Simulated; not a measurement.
# Habitual settings against a tight run: Cs₂CaSnCl₆ (P1, 10 atoms in the cell)

Self-consistent single point.

```
Cs2CaSnCl6
1.0
    0.00000     5.56380     5.56380
    5.56380     0.00000     5.56380
    5.56380     5.56380     0.00000
Cs Ca Sn Cl
2 1 1 6
Direct
  0.24395   0.24897   0.25628
  0.74866   0.75848   0.74423
  0.50699   0.49072   0.50097
  0.00170   0.99780   0.99777
  0.24828   0.74021   0.74469
  0.74513   0.25841   0.26341
  0.74031   0.26635   0.74603
  0.25347   0.74026   0.25573
  0.74861   0.74750   0.25175
  0.26289   0.25129   0.73914
```

Computed with r2SCAN, default PAW files made with PBE (plane waves).

Base settings: basis.ecutwfc = 500 eV; kpoints.mp_grid.grid = 2 2 2; hamiltonian.xc = r2scan; hamiltonian.pseudopotentials = {kind: paw} (the program's default PAW files); scf.occupations.method = fixed.

Tight run (finer mesh or higher cutoff; not a proven limit): basis.ecutwfc: 500 eV → 700 eV; kpoints.mp_grid.grid: 2 2 2 → 3 3 3; scf.convergence.dr2_threshold: default (1e-07 eV) → 1e-09 eV. It gave top of the valence band (on the code's own zero) 2.30 eV; gap on the k-point mesh 4.17 eV; pressure -0.73 GPa; largest force (vector length) 0.519 eV/Å.

Quick runs, as changes from the base:
- A: the base itself
- B: basis.ecutwfc: 500 eV → 300 eV; kpoints.mp_grid.grid: 2 2 2 → 1 1 1; scf.occupations.method: fixed → cold; scf.occupations.width: default → 0.2 eV
- C: basis.ecutwfc: 500 eV → 400 eV; kpoints.mp_grid.shift: default → 0.5 0.5 0.5

Gaps are read on each run's own mesh, which may miss the band edges.

The count of work is k-points × plane waves × bands × iterations; it is no time. 

Pressures in the table are the program's without its Pulay estimate, at a fixed set of plane waves; the tight run's value above holds the estimate.

The starting cell comes from a database of computed structures (which also holds hypothetical and non-ambient phases and stackings), without a prior relaxation at this level. Its atoms were displaced at random from the sites of space group no. 225.

| run | energy less tight (meV/atom) | pressure less tight (GPa) | largest miss in a force vector (eV/Å) | gap on the mesh less tight (eV) | count of work / tight |
|---|---|---|---|---|---|
| A | 2.4 | 0.03 | 0.002 | -0.182 | 0.26 |
| B | 173.8 | 1.54 | 0.112 | 0.795 | 0.017 |
| C | 1.1 | -0.02 | 0.004 | 0.107 | 0.093 |

The base run finds a smaller gap than the tight one, whose mesh may miss a band edge.

Among the runs at the tight run's level, the energy misses run from 1.1 to 173.8 meV/atom.

Left out of this page: 3 runs of the series outside the window shown, repeating another row's setting, or not comparable.

Keys are those of the program.
